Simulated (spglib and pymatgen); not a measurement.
```cif
data_Ca8Li4Si12
_chemical_formula_sum 'Li4 Ca8 Si12'
_space_group_name_H-M_alt 'Pnnm'
_space_group_IT_number 58
_space_group_name_Hall '-P 2 2n'
_cell_length_a 10.49785
_cell_length_b 11.23699
_cell_length_c 4.37710
_cell_angle_alpha 90.000
_cell_angle_beta 90.000
_cell_angle_gamma 90.000
loop_
_space_group_symop_operation_xyz
  'x, y, z'
  '-x, -y, -z'
  '-x, -y, z'
  'x, y, -z'
  'x+1/2, -y+1/2, -z+1/2'
  '-x+1/2, y+1/2, z+1/2'
  '-x+1/2, y+1/2, -z+1/2'
  'x+1/2, -y+1/2, z+1/2'
loop_
_atom_site_label
_atom_site_type_symbol
_atom_site_symmetry_multiplicity
_atom_site_Wyckoff_symbol
_atom_site_fract_x
_atom_site_fract_y
_atom_site_fract_z
_atom_site_occupancy
Li1 Li 4 g 0.36086 0.21747 0.00000 1
Ca1 Ca 4 g 0.05059 0.15077 0.00000 1
Ca2 Ca 4 g 0.67835 0.07446 0.00000 1
Si1 Si 4 g 0.39193 0.46069 0.00000 1
Si2 Si 4 g 0.03490 0.59840 0.00000 1
Si3 Si 4 g 0.24473 0.13267 0.50000 1
```

Question: How many optical modes are there at Γ, of which symmetry, and which show in IR and Raman spectra?

Answer: Point group mmm, 24 atoms in the primitive cell, 72 modes. Γ = 12Ag + 12B1g + 6B2g + 6B3g + 6Au + 6B1u + 12B2u + 12B3u. Acoustic: B1u + B2u + B3u. IR active: 5B1u + 11B2u + 11B3u. Raman active: 12Ag + 12B1g + 6B2g + 6B3g. Silent: 6Au. (Labels as in phonopy's character tables, standard setting.)

The structure is the DFT-relaxed one (GGA, GGA+U or r2SCAN) of Materials Project entry mp-20150. Worked out with spglib and pymatgen to 0.01 Å.
